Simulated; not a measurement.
# Competing hops of N vacancy in amorphous Si24N32 (a melt-quenched model of 56 atoms), charge state +1

Defect: N vacancy in amorphous Si24N32 (a melt-quenched model of 56 atoms), charge state +1. The numbers are results of PBE, PAW (plane waves to 420 eV), not measurements.

56-site cell at the glass model's own volume, the Γ point alone, smearing 0.01 eV, spin-restricted, no finite-size correction. Static, classical nuclei. This is one neighbourhood of one small, fast-quenched model, and the added charge may sit on a native defect of the glass. The charge state is imposed; whether it is stable for some Fermi level was not computed. Forms of the defect that were not tried may lie lower.

Barriers: single points on a 2×2×2 k-point mesh shifted by half a step at the bands' geometries (they differ from the bands' own by up to 0.29 eV, and are uncertain by about as much).

```csv
Route,Start site over the lowest site run (eV),Hop (Å),Forward barrier (eV),Backward barrier (eV),Neighbours at the start,Neighbours at the saddle,Saddle order,"Forward, on the band's own sampling (eV)"
a nearby N atom hops onto the vacant site,0.00,2.01,4.06,3.00,"2 Si at 1.80, Si at 1.81 Å","Si at 1.62, Si at 1.68 Å",not checked,3.78
```

Paths come from nudged elastic bands with a climbing image.   A further band (a nearby N atom hops onto the vacant site, 2.62 Å) gave 5.30 eV forward on its own sampling, 5.30 eV above the lowest site run, but a shoulder points to a second hump between its images, so it is not taken as a result. 1 more band(s) gave no usable saddle point.

The whole set of runs took very roughly 0.9 core-hours.
